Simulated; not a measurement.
# A defect in a wire: armchair germanene nanoribbon (N = 4, F edges), Ga in place of one Ge, part 4 of 4

What does the defect do to the conductance?

DFT PBE, plane waves, PAW; relaxation of a wire's period (the session's first sound run).

So far, conductance of the lead as this run defines it (G₀): step 3 (bands of the perfect wire) 1.4e-7.

**5. Transmission**

This step: DFT PBE, plane waves, PAW; transmission of a junction in a wire.

The cell is now read as a scatterer between two semi-infinite leads, named by two sites one period apart. The scattering states in its self-consistent potential are matched to the leads' states at each energy. One point across is taken, as for a wire in vacuum.

The input, input.yaml:

```yaml
crystal:
  lattice:
    - [16.197, 0.0, 0.0]
    - [0.0, 7.67, 0.0]
    - [0.0, 0.0, 28.4351737666]
  atoms:
    - { symbol: Ge, position: [0.320634885, 0.580276652, 0.003538225] }
    - { symbol: Ge, position: [0.562154011, 0.541929256, 0.000139061] }
    - { symbol: Ge, position: [0.320634885, 0.419723348, 0.079795108] }
    - { symbol: Ge, position: [0.562154011, 0.458070744, 0.083194272] }
    - { symbol: F, position: [0.771757472, 0.560204363, 0.095790453] }
    - { symbol: F, position: [0.228254245, 0.439795637, 0.11254288] }
    - { symbol: Ge, position: [0.437857706, 0.541929256, 0.125139061] }
    - { symbol: Ge, position: [0.679376832, 0.580276652, 0.128538225] }
    - { symbol: Ge, position: [0.437857706, 0.458070744, 0.208194272] }
    - { symbol: Ge, position: [0.679376832, 0.419723348, 0.204795108] }
    - { symbol: F, position: [0.228254245, 0.560204363, 0.220790453] }
    - { symbol: F, position: [0.771757472, 0.439795637, 0.23754288] }
    - { symbol: Ge, position: [0.3222960031, 0.6017305843, 0.2509216734] }
    - { symbol: Ge, position: [0.5619698265, 0.5301730606, 0.2526036826] }
    - { symbol: Ge, position: [0.3242295976, 0.4901181293, 0.3344616381] }
    - { symbol: Ge, position: [0.5723359293, 0.4717481937, 0.3375806557] }
    - { symbol: F, position: [0.7426143812, 0.2725329816, 0.3720474598] }
    - { symbol: F, position: [0.2390522827, 0.5637086733, 0.3690386256] }
    - { symbol: Ge, position: [0.4503126539, 0.5765499348, 0.3761908525] }
    - { symbol: Ge, position: [0.7242985677, 0.5044417404, 0.3691574602] }
    - { symbol: Ga, position: [0.4566444934, 0.596827105, 0.4646089957] }
    - { symbol: Ge, position: [0.647612755, 0.5242409517, 0.451887378] }
    - { symbol: F, position: [0.2900318031, 0.328035138, 0.461953631] }
    - { symbol: F, position: [0.6663426604, 0.3281205409, 0.4839227475] }
    - { symbol: Ge, position: [0.2956928804, 0.5494783218, 0.482342277] }
    - { symbol: Ge, position: [0.5754985182, 0.7399791723, 0.5033033987] }
    - { symbol: Ge, position: [0.3759053616, 0.4820915556, 0.5599471646] }
    - { symbol: Ge, position: [0.568726849, 0.5865955067, 0.5801555913] }
    - { symbol: F, position: [0.7808021381, 0.4962099179, 0.5961327531] }
    - { symbol: F, position: [0.3896565181, 0.2552790492, 0.5714889902] }
    - { symbol: Ge, position: [0.4461202221, 0.651389964, 0.6264418894] }
    - { symbol: Ge, position: [0.6985781473, 0.5913413249, 0.6287712264] }
    - { symbol: Ge, position: [0.4389407047, 0.4875936176, 0.7025032614] }
    - { symbol: Ge, position: [0.6647534113, 0.4038132891, 0.6985670349] }
    - { symbol: F, position: [0.2270645112, 0.5594867503, 0.7214312445] }
    - { symbol: F, position: [0.7491431149, 0.3198159873, 0.7312617204] }
    - { symbol: Ge, position: [0.320634885, 0.580276652, 0.753538225] }
    - { symbol: Ge, position: [0.562154011, 0.541929256, 0.750139061] }
    - { symbol: Ge, position: [0.320634885, 0.419723348, 0.829795108] }
    - { symbol: Ge, position: [0.562154011, 0.458070744, 0.833194272] }
    - { symbol: F, position: [0.771757472, 0.560204363, 0.845790453] }
    - { symbol: F, position: [0.228254245, 0.439795637, 0.86254288] }
    - { symbol: Ge, position: [0.437857706, 0.541929256, 0.875139061] }
    - { symbol: Ge, position: [0.679376832, 0.580276652, 0.878538225] }
    - { symbol: Ge, position: [0.437857706, 0.458070744, 0.958194272] }
    - { symbol: Ge, position: [0.679376832, 0.419723348, 0.954795108] }
    - { symbol: F, position: [0.228254245, 0.560204363, 0.970790453] }
    - { symbol: F, position: [0.771757472, 0.439795637, 0.98754288] }
kpoints:
  mp_grid: { grid: [1, 1, 3] }
scf:
  occupations: { method: fermi_dirac, width: 0.05 }
hamiltonian:
  xc: pbe
output:
  transmission:
    e_range: [-1.26, 1.26]
    de: 0.035
    kmesh: [1, 1]
    reduced_basis: true
    leads: [[36, 0]]
  dos: { projected: true, e_range: [-4, 3] }
  write_potential: true
  write_density: true
  volumetric_format: npy
  elf: true
basis:
  ecutwfc: "350 eV"
```

Launch:

```sh
dft run input.yaml --threads 4 --pin off --max-ram 16384MiB --backend cpu --events-out ev --progress --plain --runs-dir out
```

Numbers of over 12 decimals in the logs are rounded to 6 here.

Log:

```text
[...]
Crystal: 48 atoms, lattice volume = 3532.530 Å³
Basis set: ecut = 350 eV, 52501 PW (Γ)
Bands: 336, of which v1, the nominal top of the filled ones, is band 280 counted from 1 (279 counted from 0)
Symmetry: 1 space group operations
[...]
k-points: 2 of 3 (time reversal used)
[...]
SCF iter   1: F=—  HF=-149842.332722 eV  |F-HF|=—  |Δ(HF+E_count)|=         —  Δρ=3.29e-3  dr2=7.53e-1  ethr=1.77e-3  ⟨swp⟩=6.0  Hψ=2435  notcnv=0  defer=17
[...]
SCF iter  14: F=-149842.252318 eV  HF=-149842.252318 eV  |F-HF|=1.57e-9  |Δ(HF+E_count)|=   1.85e-8  Δρ=7.54e-7  dr2=4.16e-8  ethr=1.79e-11  ⟨swp⟩=2.0  Hψ=1240  notcnv=0
SCF 1 converged in 14 iterations: F = -149842.252318 eV  dr2 = 4.16e-8
[...]
transmission: 32 of 192 steps passed
transmission: 64 of 192 steps passed
[...]
transmission: 192 of 192 steps passed
WARN: The output density's exchange-correlation potential varies sharply where the density is thin. Do not read a vacuum level from v_tot or v_xc, or from such a field of the output density. On a cell that repeats whose density bears no net charge and no dipole along the vacuum's axis use v_es (v_loc + v_h of the components); under efield.dipole_correction with no amplitude use v_es + v_field, which holds any externa [...]
Second SCF, for the conductance: iteration 1, dr2 6.937e-3 eV
Second SCF, for the conductance: iteration 2, dr2 2.660e-3 eV
Second SCF, for the conductance: iteration 3, dr2 1.427e-3 eV
Second SCF, for the conductance: iteration 4, dr2 4.258e-4 eV
Second SCF, for the conductance: iteration 5, dr2 1.809e-4 eV
Second SCF, for the conductance: iteration 6, dr2 8.989e-5 eV
Second SCF, for the conductance: iteration 7, dr2 3.081e-5 eV
Second SCF, for the conductance: iteration 8, dr2 7.211e-6 eV
Second SCF, for the conductance: iteration 9, dr2 2.252e-6 eV
Second SCF, for the conductance: iteration 10, dr2 8.325e-7 eV
Second SCF, for the conductance: iteration 11, dr2 3.009e-7 eV
Second SCF, for the conductance: iteration 12, dr2 1.049e-7 eV
Second SCF, for the conductance: iteration 13, dr2 2.662e-8 eV
transmission: 32 of 192 steps passed
transmission: 64 of 192 steps passed
[...]
transmission: 192 of 192 steps passed
SCF converged after 14 iterations
Free energy (F): -149842.252318 eV
[...]
Internal energy: -149842.141964 eV  (E = F + TS)
E sigma→0 (E₀):  -149842.197141 eV
Entropy (-TS):   -0.110354 eV (-2.299 meV/atom)
Fermi energy:    -2.480247 eV
[...]
--- Band table (eV) ---
  k-point 0: bands = [... 276 lower, -2.6941, -2.6701, -2.6557, -2.5124, -1.6622, -1.6339, -1.4857, -1.2970, ... 52 higher]
  k-point 1: bands = [... 276 lower, -2.7410, -2.6720, -2.5885, -2.4983, -1.6732, -1.5974, -1.4851, -1.3445, ... 52 higher]
--- Transmission ---
  basis      : 907 plane waves across, 32 finite elements along
  points     : 1, standing for a mesh of 1 x 1
  unconverged: the k-mesh may be too coarse, since an axis without vacuum has one point: set a kmesh with more there, and mesh_tolerance
  filling    : by the input's occupations and mesh, since a second SCF (13 iterations) under fermi_dirac of width 0.025852 eV on a mesh of 1 x 1 x 7 was given up (it leaves the leads farther from neutral, as where the junction pins its level). The conductance of leads with a gap can be off by orders of magnitude
[...]
crystal 0  : Ge8F4, at the sites [36, 0], period 7.1088 Å, over 14.22 Å; its Hamiltonian steps by up to 17774.9 meV: too much for a lead, lay more layers or, if its atoms are ordered, name the step of that order
[...]
filled         : 174.8 meV under the level at which it is neutral
    channels       : 0.000000e0 a spin
[...]
slowest decay  : 0.0541 /Å at (0.0000, 0.0000)
  junction   : crystal 0 to crystal 0, -2.82 to 18.51 Å
    transmission   : 0.000000e0 a spin
    error estimate : 0.000000e0 a spin from the reduction of the transverse basis, at the most 1.395560e-4 at -0.630000 eV
    conductance    : 1.1328e11 S/m² at 300 K (2.2645e11 on every other energy)
    error estimate : 99.9 % from the energy spacing and 0.2 % from band edges of the leads and from resonances (wavevectors taken as independent; lower de), 0.9 % from the reduction of the transverse basis, 330151.0 % from the steps of its leads' Hamiltonians or their offsets (lay more layers), 99.9 % from the distance to neutral
    resistance     : 7.8725e0 Ω µm² beyond half of each lead's own
```

Wall time 51 min (4 threads of Arm Neoverse V1, shared host); peak memory 13 GiB.

Numbers from this step:

```
energy at zero smearing                                         : -149842.1971 eV
transmission at the energy nearest the Fermi level, one spin    : 0
step of the lead's Hamiltonian                                  : 17775 meV
slowest decay in the lead at the energy nearest the Fermi level : 0.0541 Å⁻¹
conductance of the junction                                     : 0.001816 G₀
```

Transmission, one spin against energy, zero at the Fermi level:

| energy (eV) | transmission, one spin |
| --- | --- |
| -1.26 | 0.0666 |
| -1.19 | 9.8e-4 |
| -1.12 | 0.289 |
| -1.05 | 0.248 |
| -0.98 | 0.0615 |
| -0.91 | 0.0755 |
| -0.84 | 0.609 |
| -0.77 | 0.101 |
| -0.70 | 0.273 |
| -0.63 | 0.809 |
| -0.59 | 0.604 |
| -0.53 | 0.203 |
| -0.46 | 0.784 |
| -0.39 | 0.178 |
| -0.32 | 0.472 |
| -0.28 | 0.773 |
| -0.24 | 0.767 |
| -0.17 | 0.0280 |
| -0.10 | 0 |
| -0.04 | 0 |
| 0.00 | 0 |
| 0.04 | 0 |
| 0.10 | 0 |
| 0.17 | 0 |
| 0.24 | 0 |
| 0.32 | 0 |
| 0.39 | 0 |
| 0.46 | 0.00255 |
| 0.53 | 0.00633 |
| 0.59 | 0.00786 |
| 0.63 | 0.00956 |
| 0.70 | 0.0506 |
| 0.73 | 0.434 |
| 0.77 | 0.0451 |
| 0.84 | 0.0362 |
| 0.91 | 0.0764 |
| 0.98 | 0.288 |
| 1.05 | 0.0915 |
| 1.12 | 0.0277 |
| 1.19 | 0.0378 |
| 1.26 | 0.106 |

The open channels of the lead, one spin by energy, zero at the Fermi level:

| energy (eV) | open channels of the lead, one spin |
| --- | --- |
| -1.26 | 2 |
| -1.19 | 1 |
| -1.12 | 1 |
| -1.05 | 3 |
| -0.98 | 2 |
| -0.91 | 2 |
| -0.84 | 2 |
| -0.77 | 2 |
| -0.70 | 4 |
| -0.63 | 2 |
| -0.59 | 2 |
| -0.53 | 2 |
| -0.46 | 2 |
| -0.39 | 2 |
| -0.32 | 2 |
| -0.24 | 1 |
| -0.17 | 1 |
| -0.10 | 0 |
| -0.04 | 0 |
| 0.00 | 0 |
| 0.04 | 0 |
| 0.10 | 0 |
| 0.17 | 0 |
| 0.24 | 0 |
| 0.32 | 0 |
| 0.39 | 0 |
| 0.46 | 1 |
| 0.53 | 1 |
| 0.59 | 1 |
| 0.63 | 1 |
| 0.70 | 1 |
| 0.77 | 1 |
| 0.84 | 1 |
| 0.91 | 3 |
| 0.98 | 2 |
| 1.05 | 2 |
| 1.12 | 2 |
| 1.19 | 2 |
| 1.26 | 2 |

Projected DOS an atom over height of the atomic layer and energy from the Fermi level.  broadened by a Gaussian of 0.15 eV, since few k-points sample the long cell.

Ten even steps from '_' (0.00 states/eV) to '@' (3.04 states/eV), each cell a mean:
```
....____::..__..::__..__....--__....__....____::..____
....____::::__..::__________::__....__....____....____
....____....____..__________..__....__..::____....____
______________________________________________________
______________________________________________________
________________..______..____________________________
....____....__..--::::..++....__::..__....____..______
....____..::__..--::....++..::__--::__::::__......____
::--__..::--__::::......--..--__::--__----__::::--____
::::__::::::__..........--..==__::::__::::__::::::____
::::__......__........__::__--__::::__..::__....::____
::::__....::__....______..__::__::::__::::__....::____
....__......__....__________::__..::__....__..__..____
....__..__..__..__________________..__....__..__..____
______________________________________________________
______________________________________________________
________________....____..____________________________
............______........__..............__......____
............__..__....::..............................
__________________--....__..__..__________..__..__....
____....____--____##--::__..__..__________________....
____##--____@@____==**==....__##____::____::--____++**
```
Columns: height of the atomic layer (Å) from 0.0523 to 28.1 (not evenly spaced); rows upwards: energy from the Fermi level (eV) from -3.98 to 1.47.

ELF in the ca plane at fractional y = 0.577, with atoms of Ge and F and Ga within 0.2 Å of it. It is the smooth field of the valence electrons, not physical close to the nuclei.

Ten even steps from '0' (0.00) to '9' (0.89), each cell a mean:
```
00000000000000000000000000000000000000000000
00000000000000000000000000000000000000000000
00000000000011221000000000000000000000000000
00011000000468887520000000000013332100000000
00134320002899999852000000000257875200000000
00135531005997667764321100000257774224541000
42111100004875435566654321000012331125774210
64333210002565444576433443100013431024664444
33567654323566532465312565323456775433323467
12565335664444542234445664456532255410002565
13553114664334542112345554456410145520002443
24666445543466654443333454334444566543334566
44456542111454212465311134321234543335654346
53344310001354201466311134433446643236753234
44676543212467655444445554454445775555544567
13553124554334542101455444466555665421123564
01221014674322332001553013566666431000000222
36776323543247788510464335664332100000025776
58878720000168888610278888863110000000148878
25777520000135664200036788641000000000024677
01122100000001110000002332110000000000000122
00000000000000000000000000000000000000000000
00000000000000000000000000000000000000000000
00000000000000000000000000000000000000000000
```
Columns run along c (16.0 Å, from fractional 0.18 to 0.74 of the cell), rows up along a (16.2 Å). Atoms in or near the plane, at fractional coordinates: F at (0.22, 0.23), Ge at (0.25, 0.32), F at (0.37, 0.24), Ge at (0.38, 0.45), Ga at (0.46, 0.46), Ge at (0.58, 0.57), Ge at (0.63, 0.70), F at (0.72, 0.23).

Valence density in the ca plane at fractional y = 0.577, with atoms of Ge and F and Ga within 0.2 Å of it. It is the smooth field of the valence electrons, not physical close to the nuclei.

Ten steps, logarithmic in the rise over the least value, from '0' (0 e/Å³) to '9' (26 e/Å³), each cell a mean:
```
00000000000000000000000000000000000000000000
00000000000000000000000000000000000000000000
00000000000000000000000000000000000000000000
00000000000000000000000000000000000000000000
00000000000133100000000000000024531000000000
00000000000233221000000000000136752100000001
11000000000013686210000000000013334421100000
34321000000013796311000000000001269942111000
47631100001122221100011111000001235421101111
22221111125763110000011354211111111100000124
01111111136983110000012588421112110000000137
11221100012322111000111233211111111100001123
26873100000112332111222110000001245421111111
25763100111112443222332110000001268731111211
11111111223211111111111111100001123211011111
01222211122110000000012377421111110000000125
01488521110000000000012489521110000000000137
01366310000000000000135432110000000000013553
00011100000000000000267631000000010000014774
00000000000000000000123310000000000000001332
00000000000000000000000000000000000000000000
00000000000000000000000000000000000000000000
00000000000000000000000000000000000000000000
00000000000000000000000000000000000000000000
```
Columns run along c (16.0 Å, from fractional 0.44 to 1.00 of the cell), rows up along a (16.2 Å). Atoms in or near the plane, at fractional coordinates: Ga at (0.46, 0.46), Ge at (0.58, 0.57), Ge at (0.63, 0.70), F at (0.72, 0.23), Ge at (0.75, 0.32), F at (0.85, 0.77), Ge at (0.88, 0.68), F at (0.97, 0.23).

Electrostatic potential energy in the ca plane at fractional y = 0.577, with atoms of Ge and F and Ga within 0.2 Å of it. With pseudopotentials it is smooth inside the atoms' cores, unlike the true potential.

Ten even steps from '0' (-35 eV) to '9' (4 eV), each cell a mean:
```
99999999999999999999999999999999999999999999
99999999999999999999999999999999999999999999
99999999999999999999999999999999999999999999
99999999999999999999999999999999999999999999
99999999999999889999999999999999779999999999
99999999999986446899999999999998556678899999
88889999999873103788878899999998730004788999
87788999999986446786312589999998720003788889
88888888999888888874000378999877765567888888
99874225787545789987545788888410147889998874
99851002687545789999888888887300027899999851
98875446888877666888765678998754467788988875
87678889999873000377422247899888752246765457
75567889999873000377532347888777741126752136
87777667888777656788876778875335777678876677
98751003676324789999875446776446889999998863
99740002675224689999850001588888999999999861
98523457888774126999862113789999999999999633
96001899999994004999988778899999999999998100
99778999999999999999999999999999999999999867
99999999999999999999999999999999999999999999
99999999999999999999999999999999999999999999
99999999999999999999999999999999999999999999
99999999999999999999999999999999999999999999
```
Columns run along c (16.0 Å, from fractional 0.18 to 0.74 of the cell; values clipped at the 3rd and 97th percentile), rows up along a (16.2 Å). Atoms in or near the plane, at fractional coordinates: F at (0.22, 0.23), Ge at (0.25, 0.32), F at (0.37, 0.24), Ge at (0.38, 0.45), Ga at (0.46, 0.46), Ge at (0.58, 0.57), Ge at (0.63, 0.70), F at (0.72, 0.23).

By hand: the program gives 1.1328 × 10^11 S/m² over the cell's cross-section of 124.23 Å² = 1.242 × 10^-18 m², so one cell conducts 1.407 × 10^-7 S. Divided by G0 = 2e²/h = 7.748 × 10^-5 S this is 0.00182 G0, a resistance of 7106 kΩ.

The conductance is 0.00182 G₀, with 0 channels a spin open in the lead; the transmission at the nearest energy alone would give 0 G₀, so T(E) varies within the thermal window. The lead that this run cuts from its own cell is not the perfect wire: it conducts 0.0168 G₀ against 1.4e-7 G₀ and steps by 17775 meV, through another magnetic order, a shifted level or moved atoms, so the run fails as a measure of the defect. The lead's Hamiltonian steps by 17774.9 meV, which the program calls too much for a lead. The largest term of the program's error estimate is over 1000 %.

**6. What came out**

```json
{
  "conductance of the perfect wire": "1.4e-7 G₀",
  "conductance, Ga in place of one Ge": "0.00182 G₀ (on a lead unlike the perfect wire, no measure of the defect) (one error term of 330151 %, so a rough value at best)"
}
```

In words: The lead that this run cuts from its own cell is not the perfect wire: it conducts 0.0168 G₀ against 1.4e-7 G₀ and steps by 17775 meV, through another magnetic order, a shifted level or moved atoms, so the run fails as a measure of the defect. A plain interpolation of the computed T(E) gives 8.5e-4 G₀ for that run; the program's 0.00182 G₀ comes from its own average, which also places band edges between the computed energies. The undoped leads have a gap, so the conductance at their level is exponentially small; the transmission in the bands is what a gate or doping would reach. Transport is coherent and elastic here: the atoms are frozen, so scattering by vibrations plays no part. With Ga in place of one Ge several atoms of the wire itself moved far in the relaxation, so the changed stretch between the held leads may scatter as well as the defect. In 1 run the program finds the step of the lead's Hamiltonian too large, so longer leads may change the transmission. One term of the program's error estimate for a conductance, of a junction or of the perfect wire, exceeds 1000 % in this session. A cutoff under the files' recommended one was taken to save time; its effect on T(E) was not tested here. A cell with an odd number of electrons ran without spin; a level of the scatterer near the Fermi level could split if spin were allowed. The program marked the mesh across the current as unconverged: one point across may be too few, as where atoms come near their images or a face has no vacuum. The second SCF at the leads' temperature was given up in a run, so its level rests on the typed smearing.

[Logs are printed without paths, hosts, clocks, repeated set-up lines and the standing remarks that a program may print on its own settings, such as how far it seeks lower states.]

[Hosts, paths, dates, database ids (printed as entryN), source tags and the programs' standing remarks are cut or masked in the printed files.]
